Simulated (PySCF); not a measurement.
Gas-phase reaction: TiCl4.H2O + TiOCl2 = 2 TiCl3OH

Energies from PySCF (xtb for GFN2), thermal terms from the rigid-rotor harmonic-oscillator model, ideal gas at 1 bar. † marks an energy on the PBE0/def2-TZVP geometry and frequencies; other levels use their own. All species are closed-shell singlets. Adducts (TiCl4.H2O) have no counterpoise correction, and HF, PBE, BLYP, B3LYP and PBE0 lack dispersion. TiCl4.H2O, TiCl3OH: computed as isolated molecules; such fragments, hydroxides, amides, oligomers or adducts are transient or little studied in the gas. Warning, point group unlike the PBE0 one: TiCl3OH, TiOCl2 (GFN2-xTB, PBE/def2-SVP).

PBE/def2-SVP gives ΔH°(298 K) = -177 kJ.

**Question.** What do LDA/def2-TZVP†, PBE0/def2-TZVP, GFN2-xTB give?

**Answer.** LDA/def2-TZVP†: -201 kJ; PBE0/def2-TZVP: -191 kJ; GFN2-xTB: -265 kJ. For scale, ΔH°(298 K) is -177 kJ at this level, -184 kJ at ωB97M-V/def2-TZVP†, and runs from -265 to -100 kJ over the 18 levels computed († marks an energy on the PBE0/def2-TZVP geometry).
